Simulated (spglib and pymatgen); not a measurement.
HfZrB4 in Pmmm

Space group Pmmm (No. 47); a = 3.1497 Å, b = 3.5167 Å, c = 5.4568 Å, α = β = γ = 90.00°

```
atom  site  symmetry       x       y       z
----  ----  --------  ------  ------  ------
Zr      1d       mmm  0.5000  0.0000  0.5000
Hf      1a       mmm  0.0000  0.0000  0.0000
B       2r       mm2  0.0000  0.5000  0.3316
B       2t       mm2  0.5000  0.5000  0.1651
```

In a 2×2×2 supercell of the conventional cell, repeated periodically, the Hf atom at (0.0000, 0.0000, 0.0000) of the first cell is replaced by Sc; no atom relaxes.

Task: Which space group has the crystal after this change?

Result: Orthorhombic, point group mmm (order 8, from 8), Pearson symbol oP48. (No energy is implied.) Sites in one of the equivalent settings:

Space group Pmmm (No. 47); a = 6.2995 Å, b = 7.0334 Å, c = 10.9136 Å, α = β = γ = 90.00°

```json
[
 {"atom": "Zr", "site": "4w", "symmetry": ".m.", "x": "0.2500", "y": "0.0000", "z": "0.2500"},
 {"atom": "Zr", "site": "4x", "symmetry": ".m.", "x": "0.2500", "y": "0.5000", "z": "0.2500"},
 {"atom": "Sc", "site": "1a", "symmetry": "mmm", "x": "0.0000", "y": "0.0000", "z": "0.0000"},
 {"atom": "Hf", "site": "1c", "symmetry": "mmm", "x": "0.0000", "y": "0.0000", "z": "0.5000"},
 {"atom": "Hf", "site": "1e", "symmetry": "mmm", "x": "0.0000", "y": "0.5000", "z": "0.0000"},
 {"atom": "Hf", "site": "1g", "symmetry": "mmm", "x": "0.0000", "y": "0.5000", "z": "0.5000"},
 {"atom": "Hf", "site": "1b", "symmetry": "mmm", "x": "0.5000", "y": "0.0000", "z": "0.0000"},
 {"atom": "Hf", "site": "1d", "symmetry": "mmm", "x": "0.5000", "y": "0.0000", "z": "0.5000"},
 {"atom": "Hf", "site": "1f", "symmetry": "mmm", "x": "0.5000", "y": "0.5000", "z": "0.0000"},
 {"atom": "Hf", "site": "1h", "symmetry": "mmm", "x": "0.5000", "y": "0.5000", "z": "0.5000"},
 {"atom": "B", "site": "4u", "symmetry": "m..", "x": "0.0000", "y": "0.2500", "z": "0.3342"},
 {"atom": "B", "site": "4u", "symmetry": "m..", "x": "0.0000", "y": "0.2500", "z": "0.1658"},
 {"atom": "B", "site": "4v", "symmetry": "m..", "x": "0.5000", "y": "0.2500", "z": "0.3342"},
 {"atom": "B", "site": "4v", "symmetry": "m..", "x": "0.5000", "y": "0.2500", "z": "0.1658"},
 {"atom": "B", "site": "8A", "symmetry": "1", "x": "0.2500", "y": "0.2500", "z": "0.0826"},
 {"atom": "B", "site": "8A", "symmetry": "1", "x": "0.2500", "y": "0.2500", "z": "0.4174"}
]
```

Structure: Materials Project mp-1224184, relaxed with DFT. Analysis: spglib and pymatgen, 0.01 Å.
